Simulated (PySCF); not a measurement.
Gas-phase reaction: ZrO2 + 3 Cl ⇌ ZrOCl2 + ClO

Energies from PySCF (xtb for GFN2), thermal terms from the rigid-rotor harmonic-oscillator model, ideal gas at 1 bar. † marks an energy on the PBE0/def2-TZVP geometry and frequencies; other levels use their own. Open shells (unrestricted): Cl (multiplicity 2), ClO (multiplicity 2); the rest are closed-shell singlets. GFN2 has no spin-polarisation term. Spin-orbit splitting is ignored; it lowers the true energy and changes the entropy of Cl, ClO. B3LYP is the form with VWN-RPA correlation. Zr: scalar-relativistic def2 core potential, no spin-orbit coupling. ZrOCl2: computed as isolated molecules; such fragments, hydroxides, amides, oligomers or adducts are transient or little studied in the gas.

| level | ΔH°(298 K), kJ |
|---|---|
| B3LYP/def2-TZVP† | -586 |
| BLYP/def2-TZVP† | -576 |
| GFN2-xTB | -745 |
| M06-2X/def2-TZVP† | -620 |
| PBE/def2-SVP | ___ |
| PBE/def2-TZVP† | -626 |
| PBE0/def2-QZVP† | ___ |
| PBE0/def2-TZVP | -621 |
| r2SCAN/def2-TZVP† | ___ |
| ωB97M-V/def2-TZVP† | ___ |
| ωB97X-V/def2-TZVP† | -628 |

Problem. Complete the blanks.

Solution. 
- PBE/def2-SVP, ΔH°(298 K), kJ: -615
- PBE0/def2-QZVP†, ΔH°(298 K), kJ: -623
- r2SCAN/def2-TZVP†, ΔH°(298 K), kJ: -627
- ωB97M-V/def2-TZVP†, ΔH°(298 K), kJ: -631
